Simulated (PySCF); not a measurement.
PySCF job for GeH₃O₄, SMILES [O][Ge]([OH])([OH])[OH] (connectivity only; charge and spin as stated), charge -1, multiplicity 1, B3LYP-D3(BJ)/def2-SVPD. The structure is a stationary point at B3LYP-D3(BJ)/def2-SVPD. The spin state was assumed, not searched. The isomer is the one that the SMILES or the coordinates give; other isomers of the formula were not compared. One conformer was computed; it need not be the lowest.

```python
import numpy as np
from pyscf import gto, scf, dft, df
from pyscf.hessian import thermo

mol = gto.M(
    atom='''
    O    -1.40399794    1.11056043    0.22927040
    Ge   -0.10578394    0.05099329    0.03367516
    O    -0.40494019   -1.26505012   -1.20029524
    O     1.46930914    0.85268318   -0.49476213
    O     0.57601633   -0.91367400    1.42371952
    H    -1.25414660   -1.05527083   -1.60711462
    H     1.25803632    1.77677416   -0.67264053
    H     1.49009796   -0.62944471    1.53868977
    ''',
    basis='def2-SVPD',
    charge=-1,
    spin=0,
    max_memory=1600,
    verbose=3,
)
mf = dft.RKS(mol, xc='b3lyp').density_fit(auxbasis='def2-universal-jkfit')
mf.disp = 'd3bj'
mf.grids.level = 3
mf.conv_tol = 1e-11
mf.max_cycle = 100
mf.kernel()

# [left out here: the lines that compute and print the analytic Hessian (its translational invariance restored by hand, since the grid's response is missing), thermochemistry and intensities]
```

Log of the run:

```
converged SCF energy = -2379.44452909002

WARN: DFTD3 does not support analytical Hessian, using finite difference


WARN: Mole.unit (angstrom) is changed to Bohr

Mode                                 0                   1                   2
Irrep
Freq [cm^-1]                      135.6822            162.1433            207.4370
Reduced mass [au]                   2.4806              2.1812              2.1045
Force const [Dyne/A]                0.0269              0.0338              0.0534
Char temp [K]                     195.2165            233.2881            298.4557
Normal mode                   x     y     z       x     y     z       x     y     z
       0   O                -0.04 -0.05  0.05   -0.06 -0.07 -0.04   -0.02  0.02 -0.10
       1  Ge                -0.01  0.01  0.01    0.01  0.00  0.00   -0.01  0.00  0.01
       2   O                 0.06  0.05 -0.06   -0.07  0.06 -0.05   -0.05 -0.02  0.04
       3   O                 0.02 -0.08 -0.06    0.05 -0.04  0.08    0.01  0.01  0.08
       4   O                -0.03  0.08  0.07    0.05  0.03  0.00    0.09 -0.00 -0.04
       5   H                 0.02 -0.02 -0.01   -0.26 -0.07  0.29    0.10  0.16 -0.17
       6   H                 0.12 -0.05  0.02    0.04 -0.15 -0.45    0.03  0.02  0.09
       7   H                 0.18 -0.41 -0.38   -0.01  0.19  0.09    0.24 -0.32 -0.46
Mode                                 3                   4                   5
Irrep
Freq [cm^-1]                      248.7033            254.5370            261.3183
Reduced mass [au]                   2.6575              3.2198              3.2570
Force const [Dyne/A]                0.0968              0.1229              0.1310
Char temp [K]                     357.8287            366.2221            375.9789
Normal mode                   x     y     z       x     y     z       x     y     z
       0   O                -0.03  0.03  0.01   -0.02 -0.05 -0.06    0.04  0.05 -0.07
       1  Ge                -0.02  0.03  0.02    0.04  0.01  0.02   -0.01 -0.03  0.04
       2   O                 0.10 -0.03  0.05   -0.05  0.01  0.03    0.02  0.07 -0.08
       3   O                 0.01 -0.05 -0.02   -0.03  0.08 -0.06   -0.06  0.01 -0.06
       4   O                 0.01 -0.08 -0.08   -0.09 -0.07  0.02    0.03  0.01  0.05
       5   H                 0.15 -0.12 -0.08   -0.12  0.00  0.18    0.13  0.25 -0.22
       6   H                 0.02 -0.15 -0.52   -0.14  0.02 -0.20   -0.19 -0.07 -0.29
       7   H                -0.02 -0.04 -0.00    0.02 -0.40 -0.04    0.00  0.10  0.07
Mode                                 6                   7                   8
Irrep
Freq [cm^-1]                      294.1524            314.2879            592.7490
Reduced mass [au]                   1.9450              1.8202             11.6487
Force const [Dyne/A]                0.0992              0.1059              2.4114
Char temp [K]                     423.2198            452.1902            852.8339
Normal mode                   x     y     z       x     y     z       x     y     z
       0   O                -0.08 -0.09 -0.03    0.02 -0.03  0.09    0.01 -0.01  0.00
       1  Ge                 0.01  0.02  0.01    0.01 -0.01 -0.03    0.03  0.02 -0.03
       2   O                -0.04  0.03  0.04   -0.05 -0.05  0.02    0.01  0.02  0.03
       3   O                 0.04 -0.05 -0.07    0.02  0.04  0.05   -0.18 -0.10  0.07
       4   O                 0.00 -0.02 -0.02   -0.05  0.06  0.02    0.02 -0.01  0.03
       5   H                 0.22  0.38 -0.32    0.23  0.29 -0.40    0.04  0.07 -0.01
       6   H                 0.18  0.04  0.24   -0.09 -0.08 -0.45   -0.11 -0.09  0.05
       7   H                -0.10  0.21  0.22    0.00 -0.07 -0.03    0.03 -0.04  0.04
Mode                                 9                  10                  11
Irrep
Freq [cm^-1]                      616.2006            625.8995            861.2220
Reduced mass [au]                  10.8535             13.3580              9.4299
Force const [Dyne/A]                2.4281              3.0832              4.1209
Char temp [K]                     886.5755            900.5301           1239.1067
Normal mode                   x     y     z       x     y     z       x     y     z
       0   O                 0.03 -0.02 -0.00    0.02 -0.02 -0.01    0.17 -0.14 -0.03
       1  Ge                -0.00 -0.04 -0.01    0.03  0.00  0.05   -0.04  0.03  0.01
       2   O                 0.04  0.14  0.13   -0.02 -0.07 -0.06   -0.01  0.01  0.00
       3   O                 0.00  0.00  0.00   -0.05 -0.03  0.01   -0.01  0.01 -0.00
       4   O                -0.05  0.06 -0.08   -0.07  0.10 -0.15    0.00 -0.01  0.02
       5   H                 0.03  0.09  0.13   -0.03 -0.04 -0.02    0.00 -0.10 -0.07
       6   H                -0.03 -0.01 -0.02   -0.03 -0.01  0.07    0.17  0.04 -0.04
       7   H                -0.03  0.02 -0.10   -0.07  0.07 -0.07   -0.01  0.07 -0.06
Mode                                12                  13                  14
Irrep
Freq [cm^-1]                      889.0482            925.7543            942.6373
Reduced mass [au]                   1.1253              1.1169              1.2289
Force const [Dyne/A]                0.5241              0.5640              0.6434
Char temp [K]                    1279.1425           1331.9543           1356.2452
Normal mode                   x     y     z       x     y     z       x     y     z
       0   O                 0.00 -0.02 -0.00    0.00 -0.00  0.01    0.03 -0.02  0.00
       1  Ge                 0.00  0.01  0.00    0.00  0.01 -0.00   -0.02  0.01 -0.00
       2   O                -0.02  0.03  0.01    0.03 -0.04 -0.01    0.03 -0.04 -0.01
       3   O                 0.06 -0.03 -0.00    0.00 -0.00 -0.01    0.04 -0.02  0.00
       4   O                -0.01 -0.01  0.01   -0.03 -0.05  0.03    0.03  0.02 -0.03
       5   H                 0.03 -0.35 -0.26   -0.03  0.44  0.33   -0.02  0.49  0.34
       6   H                -0.76 -0.16  0.16   -0.09 -0.02 -0.01   -0.43 -0.10  0.11
       7   H                -0.03  0.16 -0.18   -0.10  0.47 -0.58    0.07 -0.31  0.37
Mode                                15                  16                  17
Irrep
Freq [cm^-1]                     3849.5886           3852.8555           3858.5225
Reduced mass [au]                   1.0661              1.0663              1.0660
Force const [Dyne/A]                9.3081              9.3256              9.3512
Char temp [K]                    5538.7009           5543.4012           5551.5548
Normal mode                   x     y     z       x     y     z       x     y     z
       0   O                 0.00 -0.00 -0.00    0.00 -0.00 -0.00    0.00 -0.00  0.00
       1  Ge                 0.00 -0.00  0.00    0.00 -0.00  0.00   -0.00 -0.00  0.00
       2   O                 0.05 -0.01  0.03    0.00 -0.00  0.00   -0.00  0.00 -0.00
       3   O                -0.00  0.01 -0.00    0.01 -0.06  0.01   -0.00  0.00 -0.00
       4   O                -0.00 -0.00 -0.00   -0.00 -0.00 -0.00   -0.06 -0.02 -0.01
       5   H                -0.85  0.19 -0.42   -0.08  0.02 -0.04    0.03 -0.01  0.02
       6   H                 0.02 -0.08  0.02   -0.19  0.92 -0.18    0.01 -0.05  0.01
       7   H                 0.03  0.01  0.00    0.05  0.01  0.01    0.92  0.27  0.13
temperature 298.1500 [K]
pressure 101325.00 [Pa]
Rotational constants [GHz] 3.68412 3.45034 3.18453
Symmetry number 1
Zero-point energy (ZPE) 0.04304 [Eh]   113003.675 [J/mol]
                           tot       elec      trans        rot        vib
Entropy [J/mol/K]       353.006      0.000    170.345    110.777     71.883
Cv [J/mol/K]            105.415      0.000     12.472     12.472     80.472
Cp [J/mol/K]            113.729      0.000     20.786     12.472     80.472
Internal energy [J/mol]                      3718.434   3718.434 125565.862
Internal energy [Eh]   -2379.39387  -2379.44453
Enthalpy [J/mol]                             6197.391   3718.434 125565.862
Enthalpy [Eh]          -2379.39293
Gibbs free energy [J/mol]                  -44591.041 -29309.748 104133.872
Gibbs free energy [Eh] -2379.43301
mode   freq/cm-1   IR/(km/mol)
   1      135.68        21.185
   2      162.14         1.681
   3      207.44        11.069
   4      248.70        19.739
   5      254.54        31.380
   6      261.32        10.679
   7      294.15       115.709
   8      314.29       143.000
   9      592.75       122.098
  10      616.20        92.205
  11      625.90       156.953
  12      861.22       108.706
  13      889.05        99.104
  14      925.75       113.187
  15      942.64       152.133
  16     3849.59        24.729
  17     3852.86        24.427
  18     3858.52        29.353
max |gradient| / (hartree/bohr): 9.106683378489543e-05
APT charges: [-1.0165  1.9706 -0.8667 -0.8842 -0.8541  0.2181  0.2173  0.2156]
```

The run converged.
